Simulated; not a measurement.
Species: sum formula ZrOBr (charge 0, doublet). The spin state was set by rule; other spins were not relaxed. 
Geometry from a B3LYP-D3(BJ)/def2-TZVP optimisation:
```
Zr
O 1 1.7341
Br 1 2.5281 2 110.16
```
Charge 0, spin multiplicity 2.

Parts of the frozen-core correlation energy in STO-3G (hartree). Frozen orbitals: 33; correlated occupied orbitals by spin: 9 and 8; virtual: 8 and 9. Open shells are spin-unrestricted. Spin-orbit coupling is left out. Past Kr the def2 sets carry scalar-relativistic core potentials. STO-3G rows are all-electron and non-relativistic.

```
term                             value
-------------------------  -----------
reference (HF)             -6121.84288
MP2 opposite-spin                  ___
MP2 same-spin                      ___
CCSD correlation              -0.14808
(T)                                ___
T1 diagnostic                    0.037
largest doubles amplitude        0.072
<S^2> of the reference           0.845
```

Task: Fill in the missing entries.

Result: 
- MP2 opposite-spin, value: -0.10679
- MP2 same-spin, value: -0.04836
- (T), value: -0.01399
